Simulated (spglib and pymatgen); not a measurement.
## Zr₂InN: a form to analyse

The cell below is in an arbitrary setting: basis, origin, orientation and order of atoms are not standard.

```xyz
8
Lattice="-6.6122 -10.3321 -9.1265 2.7181 -0.7760 -1.6838 8.2684 7.5833 9.8522" Properties=species:S:1:pos:R:3 pbc="T T T"
In     2.7930    -0.2252    -0.1036
In     0.1168    -5.1918    -5.3491
N      0.9240    -3.6948    -1.5215
N     -3.2102    -7.4865    -6.4476
Zr     5.6249    -0.1401     1.2140
Zr     2.8771    -2.6602    -2.0601
Zr     5.5533     2.3064     3.1855
Zr     8.3011     4.8265     6.4596
```

Question: What is the symmetry of this crystal? Give space group, standard cell and sites.

Answer: Hexagonal, point group 6/mmm, Pearson symbol hP8; the primitive cell holds 8 atoms. Sites, in one of the equivalent choices of origin:

Space group P6₃/mmc (No. 194); a = b = 3.2902 Å, c = 14.9312 Å, α = β = 90.00°, γ = 120.00°

```tsv
atom	site	symmetry	x	y	z
Zr	4f	3m.	0.3333	0.6667	0.0838
In	2d	-6m2	0.6667	0.3333	0.2500
N	2a	-3m.	0.0000	0.0000	0.0000
```

Coordinates from mp-1084767 of the Materials Project (computed, not measured). By spglib and pymatgen, symprec 0.01 Å.
